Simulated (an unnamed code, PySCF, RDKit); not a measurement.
H2O (SMILES O) and C3H8O (SMILES CC(C)O) are pulled apart as rigid monomers along the line of their centres of mass, from the B3LYP-D3(BJ)/def2-TZVP minimum. Starting geometry (charge 0, multiplicity 1):
```xyz
15

O     -0.510    -0.250     0.820
H     -0.896     0.489     0.341
H     -0.840    -0.169     1.732
C      1.037    -1.183     3.921
C      0.129    -0.010     4.259
C      0.699     1.323     3.815
O     -1.150    -0.147     3.601
H      1.999    -1.080     4.426
H      1.209    -1.230     2.844
H      0.594    -2.129     4.243
H     -0.048     0.016     5.341
H      0.007     2.132     4.050
H      0.878     1.315     2.739
H      1.645     1.516     4.323
H     -1.539    -0.992     3.855
```

Interaction energies with rigid monomers; basis-set methods are counterpoise corrected unless marked otherwise.

Frozen-core correlation. Rows in 6-31G* carry no dispersion term and start afresh at each structure (6-31G* with six Cartesian d functions). MP2/6-31G* freezes PySCF's default core.

The values were computed with the unnamed code; PySCF for 6-31G* rows, the dispersion terms; RDKit for the force fields. Values without a source in brackets are computed.

```tsv
H3···O7 (Å)	MMFF94 (meV)	B3LYP-D4/def2-TZVPPD (meV)	PBE0/def2-TZVPPD (meV)	MP2/6-31G* (no counterpoise) (meV)	SCS-MP2/aug-cc-pVDZ (meV)
1.72	-203.9	-249.8	?	-373.8	-152.8
1.89	-234.5	-283.4	-250.3	-407.4	-213.6
2.16	-212.1	-254.6	-225.7	?	-214.6
2.61	-143.1	-164.2	-149.2	-241.0	-151.3
3.35	-72.4	-70.5	-69.3	-96.2	-72.6
```

Some entries are withheld; supply them.


- 1.72, PBE0/def2-TZVPPD (meV): -219.1
- 2.16, MP2/6-31G* (no counterpoise) (meV): -364.4
